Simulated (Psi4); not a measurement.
Here is a job for Psi4.
```
memory 2 GB

molecule mol {
1 2
  B     0.700046    0.994396    1.023372
  H     1.867004    1.183488    0.766356
  H     0.552262    2.151384    0.701885
  H     0.469515    0.719895    2.139140
  C     0.314661    0.355197   -1.387441
  N     0.011229    0.016345    0.014878
  C    -1.450516    0.072086    0.209290
  C     0.476756   -1.358569    0.279683
  H    -0.176833   -0.344112   -2.064374
  H     1.387108    0.308398   -1.567260
  H    -0.034168    1.359378   -1.621105
  H    -1.707343   -0.207634    1.228763
  H    -1.950147   -0.613205   -0.476621
  H    -1.819622    1.079020    0.022969
  H    -0.001033   -2.058848   -0.406697
  H     1.555176   -1.425725    0.147731
  H     0.233843   -1.650718    1.299016
}

set basis sto-3g
set reference uhf
set puream false

energy('ccsd(t)')
print_variables()
```

### Question
Give the MP2 correlation energy at the level CCSD(T)/STO-3G (Psi4).

### Answer
-0.2556 Eh

### Question
Give the coupled-cluster correlation energy (without the perturbative part) at the level CCSD(T)/STO-3G.

### Answer
-0.3357 Eh

### Question
What is the computed nuclear repulsion energy (CCSD(T)/STO-3G)?

### Answer
203.3248 Eh

### Question
Estimate the number of basis functions that CCSD(T)/STO-3G returns for this input.

### Answer
37

These values belong to the state on which the SCF converged, which isn't shown to be the lowest.
